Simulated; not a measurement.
Spectroscopic constants of NaH, closed-shell singlet (the spin of the measured ground state).

The constants come from a fifth-degree fit in 1/R (seven points, main isotopes). In def2 and cc sets the state is the lowest found near the PBE0 minimum, followed along R. The singlet is held restricted.

Correlated levels freeze the inner cores; with def2 sets outer-core shells near the valence are correlated too.

The values were computed with an electronic-structure code (Gaussian basis) for Hartree–Fock, density functionals and correlated methods. Each number belongs to the level named beside it.

Energies at CCSD(T)/def2-QZVPP:

```json
[
 {"R (Å)": "1.755649", "E (hartree)": "-162.62602864"},
 {"R (Å)": "1.802844", "E (hartree)": "-162.62714000"},
 {"R (Å)": "1.846263", "E (hartree)": "-162.62767762"},
 {"R (Å)": "1.895346", "E (hartree)": "-162.62780009"},
 {"R (Å)": "1.944429", "E (hartree)": "-162.62748102"},
 {"R (Å)": "2.001062", "E (hartree)": "-162.62665466"},
 {"R (Å)": "2.067135", "E (hartree)": "-162.62519013"}
]
```

Question: With a reduced mass of 0.9655 u, find the minimum, the force constant and the constants.

Answer: A fifth-degree polynomial in 1/R puts the minimum at r_e = 1.8833 Å with force constant 83.1 N/m. Then ω_e = (1/2πc)√(k/μ) = 1208 cm⁻¹ and B_e = h/(8π²cμr_e²) = 4.923 cm⁻¹; the cubic and quartic terms give α_e = 0.13 and ω_e x_e = 26 cm⁻¹.

The program is a quantum-chemistry and plane-wave code.
